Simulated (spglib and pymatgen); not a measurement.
```cif
data_Br2Nd2O2
_chemical_formula_sum 'Nd2 Br2 O2'
_space_group_name_H-M_alt 'P4/nmm :1'
_space_group_IT_number 129
_space_group_name_Hall 'P 4ab 2ab -1ab'
_cell_length_a 4.02843
_cell_length_b 4.02843
_cell_length_c 7.89927
_cell_angle_alpha 90.000
_cell_angle_beta 90.000
_cell_angle_gamma 90.000
loop_
_space_group_symop_operation_xyz
  'x, y, z'
  '-y+1/2, x+1/2, z'
  '-x, -y, z'
  'y+1/2, -x+1/2, z'
  'x+1/2, -y+1/2, -z'
  '-y, -x, -z'
  '-x+1/2, y+1/2, -z'
  'y, x, -z'
  '-x+1/2, -y+1/2, -z'
  'y, -x, -z'
  'x+1/2, y+1/2, -z'
  '-y, x, -z'
  '-x, y, z'
  'y+1/2, x+1/2, z'
  'x, -y, z'
  '-y+1/2, -x+1/2, z'
loop_
_atom_site_label
_atom_site_type_symbol
_atom_site_symmetry_multiplicity
_atom_site_Wyckoff_symbol
_atom_site_fract_x
_atom_site_fract_y
_atom_site_fract_z
_atom_site_occupancy
Nd1 Nd 2 c 0.50000 0.00000 0.15052 1
Br1 Br 2 c 0.00000 0.50000 0.34976 1
O1 O 2 a 0.00000 0.00000 0.00000 1
```

Question: What layers does a cut along (001) meet, and what is the surface unit cell?

Answer: Surface mesh 4.028 Å × 4.028 Å, angle 90.0°, area 16.23 Å². The stacking repeats (up to a lateral shift) every 7.899 Å. Layers (atoms within 0.1 Å grouped), per mesh:

| layer | height (Å) | atoms | gap to next (Å) |
|---|---|---|---|
| 1 | 0.00 | Br | 1.57 |
| 2 | 1.57 | Nd | 1.19 |
| 3 | 2.76 | O2 | 1.19 |
| 4 | 3.95 | Nd | 1.57 |
| 5 | 5.53 | Br | 2.37 |

Coordinates from mp-23068 of the Materials Project (computed, not measured). Worked out with spglib and pymatgen to 0.01 Å.
